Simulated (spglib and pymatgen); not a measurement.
## Si(CN$_{2}$)$_{2}$ structure problem

An unreduced description of a crystal follows.

```cif
data_C4N8Si2
_chemical_formula_sum 'C4 N8 Si2'
_space_group_name_H-M_alt 'P 1'
_space_group_IT_number 1
_cell_length_a 11.57768
_cell_length_b 9.45314
_cell_length_c 9.45314
_cell_angle_alpha 120.000
_cell_angle_beta 35.264
_cell_angle_gamma 144.736
loop_
_space_group_symop_operation_xyz
  'x, y, z'
loop_
_atom_site_label
_atom_site_type_symbol
_atom_site_fract_x
_atom_site_fract_y
_atom_site_fract_z
_atom_site_occupancy
C1 C 0.00049 0.01870 0.54354 1
C2 C 0.00049 0.01870 0.04354 1
C3 C 0.00049 0.51870 0.04354 1
C4 C 0.00049 0.51870 0.54354 1
N1 N 0.31387 0.72762 0.33462 1
N2 N 0.89603 0.01870 0.75246 1
N3 N 0.10495 0.01870 0.33462 1
N4 N 0.10495 0.01870 0.04354 1
N5 N 0.89603 0.30978 0.04354 1
N6 N 0.10495 0.72762 0.04354 1
N7 N 0.89603 0.01870 0.04354 1
N8 N 0.68711 0.30978 0.75246 1
Si1 Si 0.25049 0.01870 0.04354 1
Si2 Si 0.75049 0.01870 0.04354 1
```

Problem. Determine the space group and list the independent atoms.

Solution. Cubic, point group m-3m, Pearson symbol cP14; the primitive cell holds 14 atoms. Sites, in one of the equivalent choices of origin:

Space group Pn-3m, origin choice 1 (No. 224); a = 6.684 Å, b = 6.684 Å, c = 6.684 Å, α = 90.00°, β = 90.00°, γ = 90.00°

```json
[
 {"atom": "Si", "site": "2a", "symmetry": "-43m", "x": "0.0000", "y": "0.0000", "z": "0.0000"},
 {"atom": "C", "site": "4c", "symmetry": ".-3m", "x": "0.7500", "y": "0.7500", "z": "0.7500"},
 {"atom": "N", "site": "8e", "symmetry": ".3m", "x": "0.6455", "y": "0.6455", "z": "0.6455"}
]
```

Coordinates from mp-30160 of the Materials Project (computed, not measured). Analysis: spglib and pymatgen, 0.01 Å.
